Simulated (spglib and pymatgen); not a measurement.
# Sr$_{3}$LiIrO$_{6}$ structure problem

Sr₃LiIrO₆: trigonal, a = 9.7310 Å, b = 9.7310 Å, c = 11.2404 Å, α = 90.00°, β = 90.00°, γ = 120.00°.

**Question.** Give the spacings of the planes (310) and (-1 3 -2) and the angle between them.

**Answer.** d(310) = 2.337 Å, d(-1 3 -2) = 2.771 Å, angle between normals 68.6°; both lie in the zone [-1 3 5].

**Question.** Give the spacings of the planes (131) and (321) and the angle between them.

**Answer.** d(131) = 2.288 Å, d(321) = 1.905 Å, angle between normals 22.4°; both lie in the zone [1 2 -7].

**Question.** Give the spacings of the planes (010) and (-1 1 2) and the angle between them.

**Answer.** d(010) = 8.427 Å, d(-1 1 2) = 4.676 Å, angle between normals 73.9°; both lie in the zone [201].

The structure is the DFT-relaxed one (GGA, GGA+U or r2SCAN) of Materials Project entry mp-6071. By spglib and pymatgen, symprec 0.01 Å.
